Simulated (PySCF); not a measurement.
Gas-phase reaction: 2 SiCl₂ + 3 HCl = H₃SiSiCl₃ + 2 Cl₂

Method: PySCF energies (xtb for GFN2) plus ideal-gas RRHO corrections (1 bar). † marks an energy on the PBE0/def2-TZVP geometry and frequencies; other levels use their own. MP2 freezes the core. All species are closed-shell singlets. H₃SiSiCl₃: computed as isolated molecules; such fragments, hydroxides, amides, oligomers or adducts are transient or little studied in the gas. MP2 isn't extrapolated to the basis-set limit; its ΔH°(298 K) is 198.8 kJ in def2-SVP and 170.9 kJ in def2-TZVPP. The harmonic model lacks anharmonicity and excited electronic states, which grow with temperature; levels with a mode under 35 cm⁻¹ are left out. Internal rotation in H₃SiSiCl₃ is treated as a harmonic vibration of one conformer, which makes the entropy rough.

ΔH° and ΔS° at 298 K: BLYP/def2-TZVP† 193 kJ, -302 J/K; GFN2-xTB -8 kJ, -284 J/K; MP2/def2-TZVPP† 171 kJ, -302 J/K; PBE/def2-SVP 160 kJ, -300 J/K; PBE0/def2-QZVP† 145 kJ, -302 J/K; PBE0/def2-SVP† 165 kJ, -302 J/K.

Problem. With the heat capacities included, give log10 K (1 bar) at 500, 1000, 1800, 2000, 2500 K from BLYP/def2-TZVP†, GFN2-xTB, MP2/def2-TZVPP†, PBE/def2-SVP, PBE0/def2-QZVP†, PBE0/def2-SVP†.

Solution. 
| T (K) | BLYP/def2-TZVP† | GFN2-xTB | MP2/def2-TZVPP† | PBE/def2-SVP | PBE0/def2-QZVP† | PBE0/def2-SVP† |
|---|---|---|---|---|---|---|
| 500 | -35.9 | -14.0 | -33.6 | -32.3 | -30.9 | -33.0 |
| 1000 | -25.6 | -14.1 | -24.4 | -23.7 | -23.1 | -24.1 |
| 1800 | -20.6 | -13.8 | -19.9 | -19.4 | -19.2 | -19.8 |
| 2000 | -19.9 | -13.7 | -19.3 | -18.9 | -18.7 | -19.2 |
| 2500 | -18.6 | -13.4 | -18.2 | -17.8 | -17.6 | -18.1 |
